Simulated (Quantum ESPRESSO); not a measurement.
```
Rb2TlYF6
1.0
    0.00000     4.85990     4.85990
    4.85990     0.00000     4.85990
    4.85990     4.85990     0.00000
Rb Y Tl F
2 1 1 6
Direct
  0.75000   0.75000   0.75000
  0.25000   0.25000   0.25000
  0.00000   0.00000   0.00000
  0.50000   0.50000   0.50000
  0.77499   0.22501   0.22501
  0.22501   0.77499   0.77499
  0.22501   0.77499   0.22501
  0.77499   0.22501   0.77499
  0.22501   0.22501   0.77499
  0.77499   0.77499   0.22501
```
Geometry: a computed entry of the Materials Project; it was not checked against measured cells. It is Rb2YTlF6 in Fm-3m; whether this form has been observed was not checked. Stability against distortions was not tested. Forces on the atoms reach 0.15 eV/Å at this level. The run has no spin polarisation.

A lattice sum over point charges, one formal value an element (Rb +1, Y +3, Tl +1, F -1), with no Sternheimer factor, costs far less than a self-consistent run. Taken along the main axis of each site's self-consistent tensor, it gives:

```tsv
site	V along that axis, point charges (a.u.)
F (atoms 5, 6, 7, 8, 9, 10)	0.073
```

Task: How do the values of the PAW reconstruction of the field gradient on a scalar-relativistic PBE ground state (a modified build of Quantum ESPRESSO, JTH datasets) compare?

Result: 
```tsv
site	Vzz, PAW (a.u.)	PAW over point charges
F	0.114	1.6
```
  Cores are frozen. Against all-electron runs on small test molecules, this scheme's |Vzz| missed by −6 to +4 % (−29 % in KF) on F.
